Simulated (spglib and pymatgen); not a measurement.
Space group P6₃/mcm (No. 193); a = b = 10.2889 Å, c = 7.9888 Å, α = β = 90.00°, γ = 120.00°

```csv
atom,site,symmetry,x,y,z
Ba,4d,3.2,0.3333,0.6667,0.0000
Ba,6g,m2m,0.2543,0.2543,0.2500
Bi,6g,m2m,0.6089,0.6089,0.2500
```

**Question.** How many optical modes are there at Γ, of which symmetry, and which show in IR and Raman spectra?

**Answer.** Point group 6/mmm, 16 atoms in the primitive cell, 48 modes. Γ = 2A1g + 3A2g + B1g + 2B2g + 3E1g + 5E2g + 3A2u + 3B1u + 2B2u + 5E1u + 3E2u. Acoustic: A2u + E1u. IR active: 2A2u + 4E1u. Raman active: 2A1g + 3E1g + 5E2g. Silent: 3A2g + B1g + 2B2g + 3B1u + 2B2u + 3E2u. (Labels as in phonopy's character tables, standard setting.)

**Question.** Can this crystal be polar, piezoelectric or chiral, and how many independent tensor components has it?

**Answer.** 
- Point group = 6/mmm
- Centre of inversion = yes
- Chiral (Sohncke) group = no
- Spontaneous polarisation = forbidden
- Dielectric tensor = 2 independent; non-zero ε11, ε22, ε33
- Piezoelectric tensor = all zero
- Elastic tensor = 5 independent; non-zero C11, C12, C13, C22, C23, C33, C44, C55, C66

(Cartesian frame: a along x, b in the xy plane; Voigt indices.)

Coordinates from mp-29621 of the Materials Project (computed, not measured). Analysis: spglib and pymatgen, 0.01 Å.
